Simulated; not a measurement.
## Bethe-Salpeter calculation for Ca2NbAlSO5 (double perovskite-derived) (I4mm)

How strongly are electron and hole bound in Ca2NbAlSO5 (double perovskite-derived) (I4mm), and what does that do to ε₂?

Method: G0W0 and the Bethe-Salpeter equation on PBE, plane waves, PAW.

**1. The structure**

Symmetry: I4mm, No. 107, tetragonal system. The conventional cell has a = 5.258 Å, b = 5.258 Å, c = 10.676 Å, α = 90.00°, β = 90.00°, γ = 90.00°. Nearest to Ca lie 6 O at 2.36 to 3.00 Å and 2 S at 2.86 Å. Nearest to Al lie 4 O at 1.89 Å and 1 S at 2.24 Å. Nb has 5 O at 1.82 to 1.99 Å nearest. Nearest to O lie 1 Al at 1.89 Å and 1 Nb at 1.99 Å and 2 Ca at 2.36 Å. Nearest to O lie 1 Nb at 1.82 Å and 4 Ca at 3.00 Å. Nearest to S lie 1 Al at 2.24 Å and 4 Ca at 2.86 Å. It derives from Ca2NbAlO6. Farther neighbours and most contacts between anions are not listed.

Structure file:

```cif
data_structure
_symmetry_space_group_name_H-M 'P 1'
_symmetry_Int_Tables_number 1
_cell_length_a 6.5054
_cell_length_b 6.5054
_cell_length_c 6.5054
_cell_angle_alpha 132.327
_cell_angle_beta 132.327
_cell_angle_gamma 69.714
_cell_volume 147.59
loop_
_atom_site_label
_atom_site_type_symbol
_atom_site_fract_x
_atom_site_fract_y
_atom_site_fract_z
_atom_site_occupancy
Ca1 Ca 0.66816 0.16816 0.50000 1
Ca2 Ca 0.16816 0.66816 0.50000 1
Al3 Al 0.98423 0.98423 0.00000 1
Nb4 Nb 0.47439 0.47439 0.00000 1
O5 O 0.78672 0.78672 0.51019 1
O6 O 0.78672 0.27653 0.00000 1
O7 O 0.27653 0.78672 0.00000 1
O8 O 0.27653 0.27653 0.48981 1
O9 O 0.30398 0.30398 0.00000 1
S10 S 0.77456 0.77456 0.00000 1
```

The structure was relaxed with PBE. The runs that relaxed it are not among those shown.

**2. G0W0 for the gap opening**

Now the one-shot GW correction: screening in the RPA, then the self-energy of the levels asked for. This step takes PAW set soft_1 files.

This step: G0W0 on PBE, plane waves, PAW; PAW set soft_1.

input.yaml

```yaml
crystal:
  lattice:
    - [-2.6290325999, 2.6290325999, 5.3382030911]
    - [2.6290325999, -2.6290325999, 5.3382030911]
    - [2.6290325999, 2.6290325999, -5.3382030911]
  atoms:
    - { symbol: Ca, position: [0.6681630074, 0.1681630074, 0.5] }
    - { symbol: Ca, position: [0.1681630074, 0.6681630074, 0.5] }
    - { symbol: Al, position: [-0.0157712757, -0.0157712757, 0.0] }
    - { symbol: Nb, position: [0.4743904074, 0.4743904074, 0.0] }
    - { symbol: O, position: [0.7867233256, 0.7867233256, 0.5101929856] }
    - { symbol: O, position: [0.7867233256, 0.27653034, 0.0] }
    - { symbol: O, position: [0.27653034, 0.7867233256, 0.0] }
    - { symbol: O, position: [0.27653034, 0.27653034, 0.4898070144] }
    - { symbol: O, position: [0.3039849497, 0.3039849497, 0.0] }
    - { symbol: S, position: [0.7745625727, 0.7745625727, 0.0] }
kpoints:
  mp_grid: { grid: [4, 4, 4] }
hamiltonian:
  xc: pbe
  pseudopotentials: { kind: paw, paw: { folder: soft_1 } }
scf:
  occupations: { method: fixed }
gw:
  n_empty_bands: 742
  ecut_chi: 170.0
  qp_bands: [v3, c3]
  qp_kpoints: band_edges
  screening: { model: contour_deformation }
```

Launch:

```
$ dft run input.yaml --threads 2 --pin off --max-ram 92160MiB --backend cuda --events-out ev --progress --plain --runs-dir out --devices 1 --max-vram 13GiB
```

Numbers of over 12 decimals in the logs are rounded to 6 here.

Log:

```text
GPUs: using 1 of 1 available (devices: 1).
Engine: dft, x86_64-unknown-linux-gnu
Pseudopotentials: kind: paw
Pseudopotential: Ca, paw, valence charge 10, recommended cutoff 420 eV (normal), soft_1/Ca.paw
Pseudopotential: Al, paw, valence charge 3, recommended cutoff 420 eV (normal), soft_1/Al.paw
Pseudopotential: Nb, paw, valence charge 13, recommended cutoff 420 eV (normal), soft_1/Nb.paw
Pseudopotential: O, paw, valence charge 6, recommended cutoff 420 eV (normal), soft_1/O.paw
Pseudopotential: S, paw, valence charge 6, recommended cutoff 420 eV (normal), soft_1/S.paw
Functional definition: PBE
  parameter kappa = 0.804
  parameter beta = 0.066725
  exchange = pbe_x(kappa = kappa, mu = beta*pi^2/3)
  correlation = pbe_c(beta = beta)
device memory: the entry about to start is reckoned to put 2.4 GiB on a device that reports 33.1 GiB free (of which the cap on the GPU budget leaves the run 13.0 GiB)
GPU FFT provider: cuFFT
GPU libraries: cuBLAS 13.8.2, cuFFT 12.4.0, cuSOLVER 12.3.4
Crystal: 10 atoms, lattice volume = 147.587 Å³
Basis set: ecut = 420 eV, 2897 PW (Γ)
Bands: 46, of which v1, the nominal top of the filled ones, is band 36 counted from 1 (35 counted from 0)
Symmetry: 8 space group operations
Space group: I4mm (ITA 107), of the structure as read, at distance tolerance 5.3e-5 Å
k-points: 13 of 64 (time reversal used)
Non-local potential: Ca, projectors of the file, l = 0: 3, l = 1: 2, l = 2: 2
Non-local potential: Al, projectors of the file, l = 0: 2, l = 1: 2, l = 2: 1
Non-local potential: Nb, projectors of the file, l = 0: 3, l = 1: 2, l = 2: 2, l = 3: 1
[...]
k-point 12: bands = [... 32 lower, 5.7265, 6.2785, 6.2785, 6.8009, 9.8277, 10.6758, 10.9861, 10.9861, ... 6 higher]
--- G₀W₀: contour deformation, 6 samples at zero and on the imaginary axis and 2 off it, 64 q-points, 742 empty bands' worth ---
  eigenvalues of the whole cell's RPA ε∞ on this k-mesh (on a slab, of 1 + 4πα/V) = 3.8784, 3.9016, 3.9016; static W/v taken at q = 0 is 0.256762
  bands read: the sum over 778 bands ends inside a degenerate multiplet in 1 slot, whose members it reads at an even weight; the widest, k=12: bands 778 to 779 (counted from 1) at 1/2 each
  gw.qp_kpoints: band_edges: 13 of 13 stored k-points solved, in 1 pass; an edge of the gap read off the rows below is read off those points alone
    ik  band        ε_KS         Σx   Σc(E_QP)       V_xc       Z   E_QP_lin       E_QP  E_QP is
     0    34      6.3852   -18.8345     2.2985   -15.3102  0.7778     5.1398     5.1594  root
     0    35      6.3852   -18.8345     2.2985   -15.3102  0.7778     5.1398     5.1594  root
     0    36      6.8025   -26.5127     4.5043   -21.2544  0.7417     6.0398     6.0485  root
     0    37      9.7159   -12.8709    -4.9851   -18.9134  0.7767    10.7884    10.7733  root
     0    38     10.9478   -14.1480    -5.0027   -20.3553  0.7674    12.1747    12.1524  root
     0    39     10.9478   -14.1480    -5.0027   -20.3553  0.7674    12.1747    12.1524  root
     1    34      6.0665   -24.9689     4.2885   -19.8341  0.7411     5.2078     5.2202  root
     1    35      6.1202   -21.3302     2.8964   -17.3498  0.7681     5.0204     5.0363  root
[...]
12    36      6.8009   -26.5079     4.5040   -21.2496  0.7418     6.0380     6.0466  root
    12    37      9.8277   -13.3786    -5.0572   -19.5254  0.7726    10.9341    10.9174  root
    12    38     10.6758    -9.6817    -4.4746   -15.1094  0.8094    11.6388    11.6290  root
    12    39     10.9861   -14.1853    -5.0588   -20.4716  0.7661    12.2372    12.2135  root
[key lines of the parts left out:]
SCF converged after 11 iterations
Free energy (F): -12477.536923 eV
Fermi energy:    6.802468 eV
```

The job ended after 62 s (1 × NVIDIA H100 80GB HBM3 (shared by 6 runs) with 2 threads of AMD EPYC 7R13 (Zen 3), shared host; peak memory 2.9 GiB).

Reading the cycles: dr2 is the Hartree energy of the density residual (eV), the measure of convergence; HF is the Harris–Foulkes estimate of the energy, which meets the free energy F at convergence.

Numbers from this step:

| Item | Value |
| --- | --- |
| bands summed | 778 |
| RPA ε∞ on this mesh (eigenvalues) | 3.878, 3.902, 3.902 |
| plane waves in the screening matrix | 759 |
| q-points in the mesh | 64 |
| G0W0 gap on the mesh | 4.725 eV |
| k of the valence top | 0, 0, 0 |
| k of the conduction bottom | 0, 0, 0 |
| starting gap on the mesh | 2.913 eV |
| Z at the valence top | 0.7417 |
| Z at the conduction bottom | 0.7767 |
| least direct G0W0 gap on the computed points | 4.725 eV |

The gap on the mesh goes from 2.91 eV to 4.72 eV, a correction of +1.81 eV. Between the two edge states, bare exchange in place of the xc potential would open the gap by 11.30 eV, and correlation takes back 9.49 eV.

The least gap on the mesh changes by +1.811 eV; this is taken as a rigid shift (scissors) of the empty bands in the next step.

**3. The Bethe-Salpeter equation**

Light makes an electron and a hole together. The Bethe-Salpeter equation adds their screened attraction and their exchange, in a window of bands around the gap. The screening is rebuilt for this mesh, statically, with 239 empty bands and 150 eV, which need not match the G0W0 run that gave the shift.

This step: Bethe-Salpeter equation with static RPA screening on PBE, plane waves, PAW; PAW set soft_1.

Changes to input.yaml since step 2:

```diff
@@ -17,3 +17,3 @@
 kpoints:
-  mp_grid: { grid: [4, 4, 4] }
+  mp_grid: { grid: [6, 6, 6] }
 hamiltonian:
@@ -24,6 +24,14 @@
 gw:
-  n_empty_bands: 742
-  ecut_chi: 170.0
-  qp_bands: [v3, c3]
-  qp_kpoints: band_edges
-  screening: { model: contour_deformation }
+  n_empty_bands: 239
+  ecut_chi: 150
+  qp_bands: [v1, c1]
+  qp_kpoints: []
+  bse:
+    transition_bands: [v6, c6]
+    qp_source: scissors
+    spin: both
+    broadening: 0.1
+    e_max: 10
+    de: 0.1
+    n_excitons: 12
+    scissors: 1.811
```

Log:

```text
GPUs: using 1 of 1 available (devices: 1).
[...]
GPU FFT provider: cuFFT
GPU libraries: cuBLAS 13.8.2, cuFFT 12.4.0, cuSOLVER 12.3.4
Crystal: 10 atoms, lattice volume = 147.587 Å³
Basis set: ecut = 420 eV, 2897 PW (Γ)
Bands: 46, of which v1, the nominal top of the filled ones, is band 36 counted from 1 (35 counted from 0)
[... 1 set-up line left out ...]
[...]
k-points: 30 of 216 (time reversal used)
[...]
GPU buffer pool allocated for 91125 grid points (all kernels)
[...]
SCF iter   1: F=—  HF=-12482.922360 eV  |F-HF|=—  |Δ(HF+E_count)|=         —  Δρ=7.27e-2  dr2=1.78e1  ethr=3.10e-3  ⟨swp⟩=8.1  Hψ=10842  notcnv=0  defer=167
[...]
SCF iter  11: F=-12477.537294 eV  HF=-12477.537293 eV  |F-HF|=1.40e-8  |Δ(HF+E_count)|=   3.58e-7  Δρ=2.79e-6  dr2=1.89e-8  ethr=1.39e-10  ⟨swp⟩=16.0  Hψ=7828  notcnv=0
SCF 1 converged in 11 iterations: F = -12477.537294 eV  dr2 = 1.89e-8
[...]
NSCF: frozen V_eff on 30 k-points, pencils in batches of 32, up to order 184
[...]
NSCF: frozen V_eff on 30 k-points
G₀W₀ screening: q 1/30
[... further progress lines ...]
BSE kernel: spin channel 1/2
BSE solve: spin channel 1/2
BSE kernel: spin channel 2/2
BSE solve: spin channel 2/2
[...]
SCF converged after 11 iterations
Free energy (F): -12477.537294 eV
[...]
Internal energy: -12477.537294 eV  (E = F + TS)
E sigma→0 (E₀):  -12477.537294 eV
Fermi energy:    6.802163 eV
[...]
--- Band table (eV; the first three rows and the last of 30) ---
  k-point 0: bands = [... 32 lower, 6.2653, 6.3851, 6.3851, 6.8022, 9.7161, 10.9480, 10.9480, 10.9728, ... 6 higher]
  k-point 1: bands = [... 32 lower, 6.1657, 6.1936, 6.3012, 6.5845, 9.9655, 10.8306, 10.9476, 11.4134, ... 6 higher]
  k-point 2: bands = [... 32 lower, 5.6549, 5.9701, 6.0572, 6.4624, 10.3671, 10.8933, 10.8993, 11.8681, ... 6 higher]
  k-point 29: bands = [... 32 lower, 5.7263, 6.2783, 6.2783, 6.8006, 9.8279, 10.6758, 10.9863, 10.9863, ... 6 higher]
--- G₀W₀: static screening alone, 216 q-points, 239 empty bands' worth ---
[...]
no quasiparticle row is asked (gw.qp_kpoints: []): no self-energy is formed
--- BSE, the full Hamiltonian: transition bands 31..42 (1-based), QP source scissors Δ = 1.8110 eV, η = 0.1000 eV ---
  direct gap over the transition bands E_g = 4.7250 eV
  independent-particle ε₂ (isotropic): the first peak in photon energy that reaches 0.5 of the largest value on the photon grid stands at 6.3000 eV
  singlet: D = 7776 transitions (at most N_k N_v N_c = 216·6·6), matrices of 121.02 MB by symmetry, their asymmetry as assembled 1.22e-13
    solver: dense (7776 poles)
    ε₂ (isotropic): the first peak in photon energy that reaches 0.5 of the largest value on the photon grid stands at 4.8000 eV
    lowest excitons Ω (binding E_g − Ω): Ω1 = 4.0693 eV (0.6557 eV) Ω2 = 4.4032 eV (0.3217 eV) Ω3 = 4.4278 eV (0.2972 eV)
  triplet (exchange-off; dark — its exciton energies are the physical product): D = 7776 transitions (at most N_k N_v N_c = 216·6·6), matrices of 121.02 MB by symmetry, their asymmetry as assembled 1.22e-13
    solver: dense (7776 poles)
[...]
```

It took 2.7 min on 1 × NVIDIA H100 80GB HBM3 (shared by 6 runs) with 2 threads; peak memory 3.9 GiB; 4.9 min of CPU time.

bse_excitons_triplet.tsv:

```text
# bse excitons: channel = triplet (dark — its exciton energies are the physical product), n_excitons = 12 (ranked ascending in energy_ev)
# transition_bands = [31, 42] (1-based inclusive; [v6, c6]), kernel dimension D = 7776 (at most N_k N_v N_c = 216 x 6 x 6), memory of the matrices that symmetry leaves = 121021696 bytes
# qp_source = scissors, shift_ev = 1.811000
# broadening_ev = 0.100000
# hamiltonian = full (excitation and de-excitation coupled)
# exchange_cutoff = none
# solver = dense
# direct_gap_ev = 4.724962
# matrix_asymmetry = 1.220871e-13
# rank	energy_ev	weight_ang2	binding_ev
1	3.625339	0.000000e0	1.099623
2	4.308999	2.244709e1	0.415963
3	4.308999	2.244709e1	0.415963
4	4.398221	0.000000e0	0.326741
5	4.424785	0.000000e0	0.300177
6	4.478146	2.444183e0	0.246816
7	4.478146	2.444183e0	0.246816
8	4.513487	0.000000e0	0.211475
9	4.522749	0.000000e0	0.202213
10	4.544970	0.000000e0	0.179992
11	4.603654	0.000000e0	0.121308
12	4.604590	1.424540e-2	0.120373
```

This step gave:

```yaml
rpa_eps_infinity_on_this_mesh_eigenvalues: 3.874, 3.885, 3.885
lowest_singlet_exciton: 4.069 eV
binding_of_the_lowest_state_below_the_direct_gap: 0.6557 eV
first_strong_exciton_over_a_fiftieth_of_the_strongest_listed: 4.460 eV
direct_gap_of_the_transition_levels: 4.725 eV
transitions_in_the_window: 7776
lowest_triplet_exciton: 3.625 eV
triplet_binding: 1.100 eV
```

The binding is 2.0 times the screened Coulomb term of one mesh cell (0.33 eV), so it is not shown settled.

The lowest singlet stands at 4.069 eV, 0.656 eV under the least direct gap on its mesh.

Singlet. Exciton lines, with heights relative to the strongest:

| position (eV) | lines merged | label | weight, relative |
| --- | --- | --- | --- |
| 4.069 | 1 | binding 0.656 eV | 0.0 |
| 4.403 | 1 | binding 0.322 eV | 0.0 |
| 4.428 | 1 | binding 0.297 eV | 0.0 |
| 4.460 | 2 | binding 0.265 eV | 24 |
| 4.519 | 1 | binding 0.206 eV | 0.0 |
| 4.545 | 1 | binding 0.180 eV | 0.0 |
| 4.556 | 1 | binding 0.169 eV | 0.0 |
| 4.597 | 2 | binding 0.128 eV | 100 |
| 4.604 | 1 | binding 0.121 eV | 0.0 |
| 4.608 | 1 | binding 0.117 eV | 2.8 |

Labels count from the least direct gap. A state built on deeper or higher bands can be bound though it lies near or above that gap.

The ε₂ has structure finer than the step of the table below, so its rows give means over 0.5 eV, whole bins alone (the curve runs from 0 to 10 eV). Peaks (eV: height): BSE xx=yy 4.80: 3.58, 5.70: 1.98, 7.60: 2.31; BSE zz 6.90: 6.72; no interaction, no local fields xx=yy 6.30: 3.77, 8.10: 2.87; no interaction, no local fields zz 7.70: 8.32.

Lorentzian half-width 0.1 eV; transition window only. Limits: finite bands, cutoff and mesh; no spin-orbit coupling; exciton not shown settled in the k mesh. Table of ε₂ by photon energy; means over each step:

| photon energy (eV) | BSE xx=yy | BSE zz | no interaction, no local fields xx=yy | no interaction, no local fields zz |
| --- | --- | --- | --- | --- |
| 0.5 | 0.00245 | 0.00173 | 0.00176 | 0.00129 |
| 1.0 | 0.00517 | 0.00359 | 0.00365 | 0.00265 |
| 1.5 | 0.00849 | 0.00572 | 0.00584 | 0.00416 |
| 2.0 | 0.0130 | 0.00833 | 0.00855 | 0.00593 |
| 2.5 | 0.0198 | 0.0117 | 0.0122 | 0.00812 |
| 3.0 | 0.0318 | 0.0165 | 0.0174 | 0.0110 |
| 3.5 | 0.0585 | 0.0237 | 0.0257 | 0.0149 |
| 4.0 | 0.163 | 0.0360 | 0.0412 | 0.0206 |
| 4.5 | 1.49 | 0.0628 | 0.0824 | 0.0300 |
| 5.0 | 1.94 | 0.166 | 0.348 | 0.0497 |
| 5.5 | 1.68 | 0.858 | 1.35 | 0.113 |
| 6.0 | 1.76 | 1.42 | 2.95 | 0.399 |
| 6.5 | 1.76 | 4.33 | 2.51 | 1.13 |
| 7.0 | 2.03 | 5.41 | 1.69 | 1.93 |
| 7.5 | 2.02 | 2.22 | 2.06 | 5.49 |
| 8.0 | 1.39 | 1.04 | 2.58 | 5.52 |
| 8.5 | 0.723 | 0.378 | 1.80 | 1.51 |
| 9.0 | 0.389 | 0.188 | 0.770 | 0.489 |
| 9.5 | 0.0932 | 0.0678 | 0.457 | 0.193 |

**4. Summary of results**

| Property | Result |
| --- | --- |
| direct gap of the transition levels | 4.725 eV |
| lowest singlet exciton | 4.069 eV (not shown settled in the k mesh) |
| binding of the lowest state below the direct gap | 0.656 eV (not shown settled in the k mesh) |
| first strong exciton (over a fiftieth of the strongest listed) | 4.460 eV (not shown settled in the k mesh) |
| lowest triplet exciton | 3.625 eV (not shown settled in the k mesh) |
| BSE settings | 6×6×6 mesh, bands v6 to c6, scissors 1.811 eV, screening to 150 eV, broadening 0.1 eV |
| known limits | not at the basis limit; no spin-orbit coupling |

The lowest singlet lies at 4.069 eV, 0.656 eV below the direct gap of 4.725 eV; it is dark (under 2 % of the strongest listed), and the first strong state is at 4.460 eV. The lowest triplet lies 444 meV below the lowest singlet, which need not be its partner. Averaged over the axes and within the window, the tallest peak of ε₂ lies at 7.8 eV without the electron-hole interaction and at 6.8 eV with it (not always the same feature), and its height goes from 4.6 to 3.6; the share of the area under ε₂ that lies below the direct gap goes from 1 % (broadening alone) to 8 %. One cell of this mesh carries a screened Coulomb term of about 0.33 eV (Madelung constant of a cube times e² over ε∞ and the supercell's size, a rough estimate for this lattice), and the binding is 2.0 times that, so this mesh alone does not show it settled. A rigid shift treats all transitions alike. In the G0W0 table the openings from the upper filled bands to the empty bands at the same k run from +1.51 to +2.48 eV (median +2.28), where the shift is +1.81 eV, so peaks stand off by such differences. Screening is static and electronic alone, with no phonons, and the spectrum holds only transitions inside the band window. The many-body steps are scalar-relativistic: spin-orbit coupling is not in them.

[Paths, hosts, dates, memory and timing lines, banners, echoed tables and standing remarks are left out of the program output.]

[Logs are printed without paths, hosts, clocks, repeated set-up lines and the standing remarks that a program may print on its own settings, such as how far it seeks lower states.]

[Runs of the session that timed out or met a known fault of the program may be left out.]

[Cells called generated may have been cut or substituted from an entry of the Crystallography Open Database or the Materials Project.]

[Hosts, paths, dates, database ids (printed as entryN), source tags and the programs' standing remarks are cut or masked in the printed files.]
